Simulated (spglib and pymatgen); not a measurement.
Space group Pmn2₁ (No. 31); a = 5.011 Å, b = 8.666 Å, c = 4.586 Å, α = 90.00°, β = 90.00°, γ = 90.00°

```
atom  site  symmetry       x       y       z
----  ----  --------  ------  ------  ------
Ba      2a       m..  0.0000  0.3372  0.7592
Ga      2a       m..  0.5000  0.1420  0.1699
H       2a       m..  0.0000  0.8401  0.3247
H       4b         1  0.2443  0.2357  0.2750
H       2a       m..  0.0000  0.0276  0.7842
H       2a       m..  0.0000  0.5160  0.2635
```

Q: List all atoms of the conventional cell.

A: 14 atoms, in fractional coordinates:

```json
[
 {"atom": "Ba", "x": "0.0000", "y": "0.3372", "z": "0.7592"},
 {"atom": "Ba", "x": "0.5000", "y": "0.6628", "z": "0.2592"},
 {"atom": "Ga", "x": "0.0000", "y": "0.8580", "z": "0.6699"},
 {"atom": "Ga", "x": "0.5000", "y": "0.1420", "z": "0.1699"},
 {"atom": "H", "x": "0.0000", "y": "0.8401", "z": "0.3247"},
 {"atom": "H", "x": "0.5000", "y": "0.1599", "z": "0.8247"},
 {"atom": "H", "x": "0.2443", "y": "0.2357", "z": "0.2750"},
 {"atom": "H", "x": "0.2557", "y": "0.7643", "z": "0.7750"},
 {"atom": "H", "x": "0.7443", "y": "0.7643", "z": "0.7750"},
 {"atom": "H", "x": "0.7557", "y": "0.2357", "z": "0.2750"},
 {"atom": "H", "x": "0.0000", "y": "0.0276", "z": "0.7842"},
 {"atom": "H", "x": "0.5000", "y": "0.9724", "z": "0.2842"},
 {"atom": "H", "x": "0.0000", "y": "0.5160", "z": "0.2635"},
 {"atom": "H", "x": "0.5000", "y": "0.4840", "z": "0.7635"}
]
```

The structure is the DFT-relaxed one (GGA, GGA+U or r2SCAN) of Materials Project entry mp-1540000. (spglib and pymatgen; tolerance 0.01 Å.)
